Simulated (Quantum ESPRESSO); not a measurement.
```xyz
10
Lattice="0.0000 5.8043 5.6319 5.8043 0.0000 5.6319 5.8043 5.8043 0.0000" Properties=species:S:1:pos:R:3 pbc="T T T"
Cs     8.7065     8.7065     8.4479
Cs     2.9022     2.9022     2.8160
Rb     5.8043     5.8043     5.6319
Tl     0.0000     0.0000     0.0000
Cl     2.6418     5.8043     5.6319
Cl     8.9669     5.8043     5.6319
Cl     5.8043     2.6418     5.6319
Cl     5.8043     8.9669     5.6319
Cl     5.8043     5.8043     2.5820
Cl     5.8043     5.8043     8.6818
```
The cell was made here from a computed Materials Project entry: strained by -2 % along the cube axis and by +1 % across it, atoms relaxed (PBE without dispersion, pw.x of a modified build of Quantum ESPRESSO, symmetry kept). The parent is Cs2RbTlCl6 in Fm-3m; whether this form has been observed was not checked. Stability against distortions was not tested.

A lattice sum over point charges, one formal value an element (Cs +1, Rb +1, Tl +3, Cl -1), with no Sternheimer factor, costs far less than a self-consistent run. Taken along the main axis of each site's self-consistent tensor, it gives:

```json
[
 {"site": "Rb (atom 3)", "V along that axis, point charges (a.u.)": "-0.002"},
 {"site": "Tl (atom 4)", "V along that axis, point charges (a.u.)": "-0.002"},
 {"site": "Cl1 (atoms 5, 6, 7, 8)", "V along that axis, point charges (a.u.)": "0.041"},
 {"site": "Cl2 (atoms 9, 10)", "V along that axis, point charges (a.u.)": "0.046"}
]
```

How do the values of the PAW reconstruction of the field gradient on a scalar-relativistic PBE ground state (Quantum ESPRESSO, JTH datasets) compare?


| site | Vzz, PAW (a.u.) | PAW over point charges |
|---|---|---|
| Rb | -0.104 | – |
| Tl | -0.637 | – |
| Cl1 | 1.299 | 32 |
| Cl2 | 1.438 | 31 |
  Cores are frozen. Against all-electron runs on small test molecules, this scheme's |Vzz| missed by −3 to −9 % on Cl. Rb, Tl had no test against all-electron runs. Spin–orbit coupling is left out, a limit on Tl.
